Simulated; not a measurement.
Relaxations of different proposals for one formula. Sn2(CH3)2. Multiplicity 1 throughout.

The numbers are results of B3LYP (VWN5)-D3(BJ)/def2-TZVP with def2 ECPs, restricted, not measurements.

```
                                  start                                                                                                                                                                 first stationary point                                                                                                             final structure  point group  ΔE (kcal/mol)
-  ------------------------------------  -------------------------------------------------------------------------------------------------------------------------------------------------------------------------------------  --------------------------------------------------------------------------------------------------------------------------  -----------  -------------
A                              cis-bent  saddle of order 2 (Cs; mode on H; against the end: Sn–Sn 3.11 against 2.79 Å; C–Sn 2.22 against 2.30 Å; sorted bond angles differing by up to 29°; C–Sn–Sn–C torsions 0° against 92°)                         network as at the start; three-dimensional, 9 bonds (2 C with 4 neighbours, 2 Sn with 2 neighbours)           C2            0.0
B  both ligands on one centre, atom Sn1                                                          first-order saddle (Cs; mode on H; against the end: another conformation, C–Sn–C–H torsions 0/60/120/180° against 59/60/180°)  network as at the start; three-dimensional, 9 bonds (2 C with 4 neighbours, 1 Sn with 1 neighbour, 1 Sn with 3 neighbours)          C2v            3.1
C          two intended bridges, folded                                                                                                                                                                                minimum                                                  three-dimensional, 9 bonds (2 C with 4 neighbours, 2 Sn with 2 neighbours)           C2            0.0
D                               twisted                                                                                                                                                                                minimum                         network as at the start; three-dimensional, 9 bonds (2 C with 4 neighbours, 2 Sn with 2 neighbours)           C2            0.0
E     two intended bridges, planar ring                                                                                                                                                  first-order saddle (C2h; mode on H/C)                                                  three-dimensional, 9 bonds (2 C with 4 neighbours, 2 Sn with 2 neighbours)           C2            0.0
```

A symmetric start tends to keep its symmetry and may stop on a saddle point; such points were followed down their imaginary modes. ΔE is the electronic energy of the final structure above the lowest one found. Bonds are judged by distance (1.2 times the sum of covalent radii, 1.32 for bridging hydrogen, 1.5 where pieces are held stiffly; atoms across a flat four-ring of two O, N, S or halogen bridges, and doubly bridged s-block atoms, are not joined). These are local relaxations, not a global search.
Spin–orbit coupling is left out, which matters for heavy atoms.
